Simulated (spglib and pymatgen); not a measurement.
Film: Ba4Bi3, I-43d (No. 220), a = b = c = 10.7259 Å, α = β = γ = 90.00°.

Substrate: ZnO, P6₃mc (No. 186), a = b = 3.2373 Å, c = 5.2221 Å, α = β = 90.00°, γ = 120.00°; face (001).

Question: How well do low-index faces of Ba4Bi3 match ZnO (001)? Give a small common cell within about 3 % in length and 1 % in angle.

Answer: This is not unique; one that fits is lattice matching after Zur and McGill, cells up to 250 Å², about 3 % in length and 1 % in angle, strain as put on the film; geometry alone, chemistry at the interface ignored.

| film face | film meshes | substrate meshes | area (Å²) | side 1 (Å) | side 2 (Å) | angle (°) | strain 1 (%) | strain 2 (%) |
|---|---|---|---|---|---|---|---|---|
| (001) | none | – | – | – | – | – | – | – |
| (110) | none | – | – | – | – | – | – | – |
| (111) | 1 | 21 | 190.6 | 14.84 | 14.84 | 60.0 | -2.2 | -2.2 |
| (211) | none | – | – | – | – | – | – | – |

ZnO: Coordinates from mp-2133 of the Materials Project (computed, not measured).

Coordinates from mp-30892 of the Materials Project (computed, not measured). Analysis: spglib and pymatgen, 0.01 Å.
